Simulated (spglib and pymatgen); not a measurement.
**W2SeS3 structure problem**

Data:

```
W2SeS3
1.0
    3.21514     0.00000     0.00000
   -1.60757     2.78439     0.00000
    0.00000     0.00000    35.20713
W Se S
4 2 6
Cartesian
  1.60757   0.92813   3.30243
  1.60757   0.92813  16.54031
  0.00000   0.00000   9.85800
  0.00000   0.00000  23.21206
  0.00000   0.00000  14.83981
  0.00000   0.00000  18.24081
  1.60757   0.92813  11.40711
  1.60757   0.92813  24.76117
  0.00000   0.00000   1.75332
  0.00000   0.00000   4.85154
  1.60757   0.92813   8.30888
  1.60757   0.92813  21.66295
```

### Question
What is the symmetry of this crystal? Give space group, standard cell and sites.

### Answer
Trigonal, point group 3m, Pearson symbol hP12; the primitive cell holds 12 atoms. Sites, in one of the equivalent choices of origin:

Space group P3m1 (No. 156); a = 3.2151 Å, b = 3.2151 Å, c = 35.2071 Å, α = 90.00°, β = 90.00°, γ = 120.00°

| atom | site | symmetry | x | y | z |
|---|---|---|---|---|---|
| W | 1c | 3m. | 0.6667 | 0.3333 | 0.0938 |
| W | 1c | 3m. | 0.6667 | 0.3333 | 0.4698 |
| W | 1a | 3m. | 0.0000 | 0.0000 | 0.2800 |
| W | 1a | 3m. | 0.0000 | 0.0000 | 0.6593 |
| Se | 1a | 3m. | 0.0000 | 0.0000 | 0.4215 |
| Se | 1a | 3m. | 0.0000 | 0.0000 | 0.5181 |
| S | 1c | 3m. | 0.6667 | 0.3333 | 0.3240 |
| S | 1c | 3m. | 0.6667 | 0.3333 | 0.7033 |
| S | 1a | 3m. | 0.0000 | 0.0000 | 0.0498 |
| S | 1a | 3m. | 0.0000 | 0.0000 | 0.1378 |
| S | 1c | 3m. | 0.6667 | 0.3333 | 0.2360 |
| S | 1c | 3m. | 0.6667 | 0.3333 | 0.6153 |

Structure: Materials Project mp-1028558, relaxed with DFT. (spglib and pymatgen; tolerance 0.01 Å.)
